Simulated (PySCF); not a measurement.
B3LYP has the VWN-RPA correlation part, as in Gaussian. 

Cartesian coordinates (Å):
```xyz
5

Zn     0.0028     0.0585     0.0682
F      1.5641    -0.5816     0.4639
N     -1.6129     0.6239    -0.5017
H     -1.6844     1.6308    -0.6522
H     -2.3927     0.3699     0.1059
```
Charge 0, multiplicity 1.

Task: What dipole moment, HOMO, total energy, charge on the central atom (Mulliken), LUMO, charge on the central atom (meta-Löwdin) and HOMO–LUMO gap does B3LYP-D3(BJ)/def2-TZVP // r2SCAN-D4/def2-SVP (PySCF 2.14.0) give?

Result: 
The dipole moment comes out as 2.73 D and the HOMO comes out as -7.29 eV. The total energy comes out as -1935.3599 Ha. The charge on the central atom (Mulliken) comes out as 0.66 e and the LUMO comes out as -1.33 eV. The charge on the central atom (meta-Löwdin) is 1.26 e and the HOMO–LUMO gap is 5.96 eV.
